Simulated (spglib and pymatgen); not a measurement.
**TaTiNi₆ in P-6m2**

Space group P-6m2 (No. 187); a = b = 5.0788 Å, c = 4.1965 Å, α = β = 90.00°, γ = 120.00°

```csv
atom,site,symmetry,x,y,z
Ti,1a,-6m2,0.0000,0.0000,0.0000
Ta,1d,-6m2,0.3333,0.6667,0.5000
Ni,3k,mm2,0.3406,0.1703,0.5000
Ni,3j,mm2,0.5053,0.0106,0.0000
```

In a 2×2×2 supercell of the conventional cell, repeated periodically, the Ta atom at (0.3333, 0.6667, 0.5000) of the first cell is removed; no atom relaxes.

### Question
What space group results, and how do the sites split?

### Answer
Hexagonal, point group -6m2 (order 12, from 12), Pearson symbol hP63. Geometry alone; nothing is said of energy. Sites in one of the equivalent settings:

Space group P-6m2 (No. 187); a = b = 10.1576 Å, c = 8.3931 Å, α = β = 90.00°, γ = 120.00°

```
atom  site  symmetry       x       y       z
----  ----  --------  ------  ------  ------
Ti      6n       .m.  0.3333  0.1667  0.2500
Ti      2h       3m.  0.3333  0.6667  0.2500
Ta      1b      -6m2  0.0000  0.0000  0.5000
Ta      3j       mm2  0.0000  0.5000  0.0000
Ta      3k       mm2  0.5000  0.5000  0.5000
Ni      6l       m..  0.0036  0.2518  0.0000
Ni      6m       m..  0.0036  0.2518  0.5000
Ni      3j       mm2  0.2482  0.4964  0.0000
Ni      3k       mm2  0.2482  0.4964  0.5000
Ni      3j       mm2  0.5036  0.2518  0.0000
Ni      3k       mm2  0.5036  0.2518  0.5000
Ni     12o         1  0.0860  0.4140  0.2500
Ni      6n       .m.  0.0860  0.1720  0.2500
Ni      6n       .m.  0.5860  0.1720  0.2500
```

The structure is the DFT-relaxed one (GGA, GGA+U or r2SCAN) of Materials Project entry mp-1217832. (spglib and pymatgen; tolerance 0.01 Å.)
